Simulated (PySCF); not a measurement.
Stepwise substitution at one centre (Si Br-OH). Gas-phase values, no solvent. One relaxed conformer stands for each flexible species; it need not be the lowest. Strings in code marks are SMILES.

All values below come from PBE0-D4/def2-TZVP (PySCF). Delta-SCF ions had no search for a lower state. Excitations are Tamm–Dancoff values on a coarser integration grid. The basis has no diffuse functions, so Rydberg states are missing or too high.

```
species                                                                                       T1 excitation (TDA) (eV)  brightest of the four lowest singlets (TDA) (eV)  vertical ionisation energy (Delta-SCF) (eV)  S1 excitation (TDA) (eV)  S1 oscillator strength
--------------------------------------------------------------------------------------------  ------------------------  ------------------------------------------------  -------------------------------------------  ------------------------  ----------------------
0 of 4 Br replaced by OH (`Br[Si](Br)(Br)Br`)                                                                        –                                              6.59                                        10.46                      5.77                   0.000
1 of 4 Br replaced by OH (`Br[Si](Br)(Br)O` (H–O–Si–Br torsion 180°))                                             5.79                                                 –                                        10.42                      6.21                   0.000
2 of 4 Br replaced by OH (`O[Si](O)(Br)Br` (H–O–Si–Br torsion -66°, Br–Si–O–H torsion -46°))                      6.37                                                 –                                        10.51                      6.89                   0.025
3 of 4 Br replaced by OH (`O[Si](O)(O)Br`)                                                                        7.20                                              8.59                                        10.89                      7.58                   0.028
4 of 4 Br replaced by OH (`O[Si](O)(O)O`)                                                                         7.81                                              9.03                                        11.37                      8.16                   0.009
```
